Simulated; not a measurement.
HAlF, SMILES `[F][AlH-]` (lower singlet) (charge -1, multiplicity 1). This singlet lies 1.08 eV below the relaxed triplet at the level composite: frozen-core CCSD(T) with HF/aug-cc-pVQZ and the correlation energy extrapolated as X^-3 from aug-cc-pVTZ and aug-cc-pVQZ, plus CCSDT(Q) minus CCSD(T) in aug-cc-pVDZ // PBE0-D3(BJ)/def2-TZVPD.

Cartesian coordinates (Å):
```xyz
3

F      1.3223    -0.3098     0.0000
Al    -0.0448     0.7549     0.0000
H     -1.2775    -0.4451     0.0000
```
Charge -1, spin multiplicity 1.

The restricted HF start is unstable towards unrestricted orbitals.

Give the natural occupations of the active orbitals, the CASSCF energy and the corrected energy for frozen-core fic-MRCISD+Q@CASSCF(2e,2o)/aug-cc-pVTZ // PBE0-D3(BJ)/def2-TZVPD.


```
Item                           Result
-----------------------  ------------
natural occupations        1.89, 0.11
CASSCF energy            -342.0538 Ha
corrected energy         -342.4055 Ha
weight of the reference         0.924
```
